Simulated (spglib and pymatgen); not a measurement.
The cell below is in an arbitrary setting: basis, origin, orientation and order of atoms are not standard.

```xyz
6
Lattice="3.3380 -3.3380 -2.7363 3.3380 3.3380 -2.7363 0.0000 0.0000 5.4727" Properties=species:S:1:pos:R:3 pbc="T T T"
Ga     1.4074     1.3779     4.2312
Ga     1.4074     1.3779     1.4949
Zr     2.4345    -0.9329     0.1267
Zr     5.7725     0.3508     0.1267
Zr     3.7182     0.3508    -2.6096
Zr     3.7182     2.4051     0.1267
```

Q: Reduce this cell to its standard setting and name the space group.

A: Tetragonal, point group 4/mmm, Pearson symbol tI12; the primitive cell holds 6 atoms. Sites, in one of the equivalent choices of origin:

Space group I4/mcm (No. 140); a = 6.6759 Å, b = 6.6759 Å, c = 5.4727 Å, α = 90.00°, β = 90.00°, γ = 90.00°

| atom | site | symmetry | x | y | z |
|---|---|---|---|---|---|
| Zr | 8h | m.2m | 0.3461 | 0.1539 | 0.0000 |
| Ga | 4a | 422 | 0.0000 | 0.0000 | 0.2500 |

Structure: Materials Project mp-569833, relaxed with DFT. Worked out with spglib and pymatgen to 0.01 Å.
